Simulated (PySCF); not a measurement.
Gas-phase reaction: SiH2 + 5 (CH3)2Si → 6 CH3SiH2 + C4H2

Computed with PySCF and rigid-rotor harmonic-oscillator thermochemistry at 1 bar. † marks an energy on the PBE0/def2-TZVP geometry and frequencies; other levels use their own. Open shells (unrestricted): CH3SiH2 (multiplicity 2); the rest are closed-shell singlets. (CH3)2Si, CH3SiH2: computed as isolated molecules; such fragments, hydroxides, amides, oligomers or adducts are transient or little studied in the gas.

HF/def2-TZVP† gives ΔH°(298 K) = 25 kJ.

Task: What do PBE/def2-SVP, ωB97X-V/def2-TZVP†, PBE0/def2-SVP† give?

Result: PBE/def2-SVP: 252 kJ; ωB97X-V/def2-TZVP†: 312 kJ; PBE0/def2-SVP†: 258 kJ. For scale, ΔH°(298 K) is 25 kJ at this level, 389 kJ at ωB97M-V/def2-TZVP†, and runs from 25 to 389 kJ over the 20 levels computed.
